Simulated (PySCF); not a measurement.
BrOZr, neutral, multiplicity 2. Atoms are numbered in the order given.

```xyz
3

Zr     0.3169     0.9625     0.0000
O     -1.1807     1.8096     0.0000
Br    -0.0923    -1.5136     0.0000
```
Charge 0, spin multiplicity 2.

Geometry optimised at PBE0-D3(BJ)/def2-TZVP. The multiplicity is an assumed one; other spin states were not compared. The def2 effective core potentials stand for the cores of Zr; spin–orbit coupling is left out.

These are r2SCAN/def2-TZVPD run with PySCF values and carry that method's errors.

Mulliken values depend strongly on the basis, most of all with diffuse functions as here. ESP charges are fitted to the potential on shells at 1.4 to 2.0 van der Waals radii. Atomic charges (e):

```csv
atom,Mulliken,ESP fit,Mulliken spin
Zr1,1.07,…,1.11
O2,-0.66,…,-0.07
Br3,-0.41,…,-0.05
```

### Question
What belongs in the gaps? (The exact figures need the calculation; the answer reports its results.)

### Answer

- Zr1, ESP fit: 0.90
- O2, ESP fit: -0.53
- Br3, ESP fit: -0.36
